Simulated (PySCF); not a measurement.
A run for PySCF: R-B3LYP/3-21G on C4H11N (SMILES CCCCN).

```python
from pyscf import gto, scf, dft, mp
from pyscf.data.elements import chemcore

mol = gto.M(
    atom='''
    C     2.20330868    0.35097497   -0.26983677
    C     0.87174795   -0.24262661    0.18143436
    C    -0.29400167    0.14760604   -0.72354674
    C    -1.64045343   -0.45403466   -0.30780836
    N    -2.17199623   -0.03900119    0.98967046
    H     3.01839314    0.05793868    0.39447404
    H     2.16088561    1.44279095   -0.28358345
    H     2.45962779    0.01918205   -1.27879084
    H     0.94889921   -1.33494407    0.21373017
    H     0.66466827    0.08039349    1.20626668
    H    -0.38396752    1.24029364   -0.75149746
    H    -0.07233099   -0.16745343   -1.74973654
    H    -2.39005977   -0.21016938   -1.06505776
    H    -1.56058500   -1.54538144   -0.29725330
    H    -1.55327184   -0.31577614    1.74210781
    H    -2.26086419    0.97020711    1.03380797
    ''',
    basis='3-21g',
    charge=0, spin=0, verbose=3, max_memory=1800)
mf = dft.RKS(mol, xc='b3lyp')
mf.conv_tol = 1e-8
mf.max_cycle = 100
mf.kernel()
if not mf.converged:
    mf = mf.newton().run(mf.mo_coeff, mf.mo_occ)
```

Program output:

```
converged SCF energy = -212.631702352237
```

The run converged.

Cost: roughly 4 core-seconds.
